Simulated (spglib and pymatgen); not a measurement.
**Dy₃PbC: one structure**

Space group Pm-3m (No. 221); a = b = c = 4.893 Å, α = β = γ = 90.00°

| atom | site | symmetry | x | y | z |
|---|---|---|---|---|---|
| Dy | 3c | 4/mm.m | 0.0000 | 0.5000 | 0.5000 |
| Pb | 1a | m-3m | 0.0000 | 0.0000 | 0.0000 |
| C | 1b | m-3m | 0.5000 | 0.5000 | 0.5000 |

**Question.** Which lines does a powder of this crystal give with Cu Kα radiation (λ = 1.54184 Å)?

**Answer.** Simulated powder pattern, Cu Kα, λ = 1.54184 Å (kinematic, ideal powder, no thermal factors, no anomalous dispersion; the 30 strongest lines at most, above 1 %, up to 2θ = 90°):

```json
[
 {"2θ (°)": "25.75", "I/Imax (%)": "1.6", "hkl": "(110)"},
 {"2θ (°)": "31.67", "I/Imax (%)": "100", "hkl": "(111)"},
 {"2θ (°)": "36.73", "I/Imax (%)": "54", "hkl": "(200)"},
 {"2θ (°)": "52.93", "I/Imax (%)": "38", "hkl": "(220)"},
 {"2θ (°)": "63.01", "I/Imax (%)": "43", "hkl": "(311)"},
 {"2θ (°)": "66.16", "I/Imax (%)": "13", "hkl": "(222)"},
 {"2θ (°)": "78.13", "I/Imax (%)": "6.1", "hkl": "(400)"},
 {"2θ (°)": "86.75", "I/Imax (%)": "19", "hkl": "(331)"},
 {"2θ (°)": "89.60", "I/Imax (%)": "18", "hkl": "(420)"}
]
```

Coordinates from mp-19818 of the Materials Project (computed, not measured). Worked out with spglib and pymatgen to 0.01 Å.
